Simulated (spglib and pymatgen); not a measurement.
```cif
data_In3Sc
_chemical_formula_sum 'Sc1 In3'
_space_group_name_H-M_alt 'Pm-3m'
_space_group_IT_number 221
_space_group_name_Hall '-P 4 2 3'
_cell_length_a 4.49569
_cell_length_b 4.49569
_cell_length_c 4.49569
_cell_angle_alpha 90.000
_cell_angle_beta 90.000
_cell_angle_gamma 90.000
loop_
_atom_site_label
_atom_site_type_symbol
_atom_site_symmetry_multiplicity
_atom_site_Wyckoff_symbol
_atom_site_fract_x
_atom_site_fract_y
_atom_site_fract_z
_atom_site_occupancy
Sc1 Sc 1 a 0.00000 0.00000 0.00000 1
In1 In 3 c 0.00000 0.50000 0.50000 1
```

Q: Compute the powder pattern for Mo Kα radiation (λ = 0.71073 Å).

A: Simulated powder pattern, Mo Kα, λ = 0.71073 Å (kinematic, ideal powder, no thermal factors, no anomalous dispersion; the 30 strongest lines at most, above 1 %, up to 2θ = 45°):

```csv
2θ (°),d (Å),I/Imax (%),hkl
9.07,4.496,9.1,(100)
12.84,3.179,8.2,(110)
15.74,2.596,100,(111)
18.19,2.248,51,(200)
20.36,2.011,5.1,(210)
22.33,1.835,4.0,(211)
25.84,1.589,37,(220)
27.44,1.499,2.8,(221)+(300)
28.95,1.422,1.9,(310)
30.40,1.356,44,(311)
31.78,1.298,13,(222)
33.12,1.247,1.2,(320)
34.41,1.202,2.2,(321)
36.86,1.124,5.7,(400)
38.04,1.090,1.6,(410)+(322)
39.19,1.060,1.1,(411)+(330)
40.31,1.031,17,(331)
41.40,1.005,15,(420)
42.47,0.981,1.1,(421)
```

Structure: Materials Project mp-20539, relaxed with DFT. (spglib and pymatgen; tolerance 0.01 Å.)
